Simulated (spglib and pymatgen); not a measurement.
Sm$_{3}$TaO$_{7}$: a form to analyse

Data:

```
Sm3TaO7
1.0
    3.77674    -5.36238     0.00000
    3.77674     5.36238     0.00000
    0.00000     0.00000     7.61267
Sm Ta O
6 2 14
Cartesian
  0.00000   0.00000   3.80633
  0.00000   0.00000   0.00000
  2.02010   2.49051   5.70950
  5.53338  -2.49051   1.90317
  2.02010  -2.49051   1.90317
  5.53338   2.49051   5.70950
  3.77674   0.00000   3.80633
  3.77674   0.00000   0.00000
  2.31537   1.31893   3.57270
  5.23811  -1.31893   4.03997
  5.23811  -1.31893   7.37904
  2.31537   1.31893   0.23363
  2.31537  -1.31893   4.03997
  5.23811   1.31893   3.57270
  5.23811   1.31893   0.23363
  2.31537  -1.31893   7.37904
  3.77674   0.65410   5.70950
  3.77674  -0.65410   1.90317
  3.77674  -3.97213   5.70950
  3.77674   3.97213   1.90317
  3.77674   3.91014   5.70950
  3.77674  -3.91014   1.90317
```

Problem. Reduce this cell to its standard setting and name the space group.

Solution. Orthorhombic, point group mmm, Pearson symbol oS44; the primitive cell holds 22 atoms. Sites, in one of the equivalent choices of origin:

Space group Cmcm (No. 63); a = 7.5535 Å, b = 10.7248 Å, c = 7.6127 Å, α = 90.00°, β = 90.00°, γ = 90.00°

| atom | site | symmetry | x | y | z |
|---|---|---|---|---|---|
| Sm | 4a | 2/m.. | 0.0000 | 0.0000 | 0.0000 |
| Sm | 8g | ..m | 0.2326 | 0.2678 | 0.2500 |
| Ta | 4b | 2/m.. | 0.0000 | 0.5000 | 0.0000 |
| O | 16h | 1 | 0.3065 | 0.1230 | 0.0307 |
| O | 4c | m2m | 0.0000 | 0.4390 | 0.2500 |
| O | 4c | m2m | 0.0000 | 0.1296 | 0.7500 |
| O | 4c | m2m | 0.0000 | 0.1354 | 0.2500 |

The structure is the DFT-relaxed one (GGA, GGA+U or r2SCAN) of Materials Project entry mp-1192238. Worked out with spglib and pymatgen to 0.01 Å.
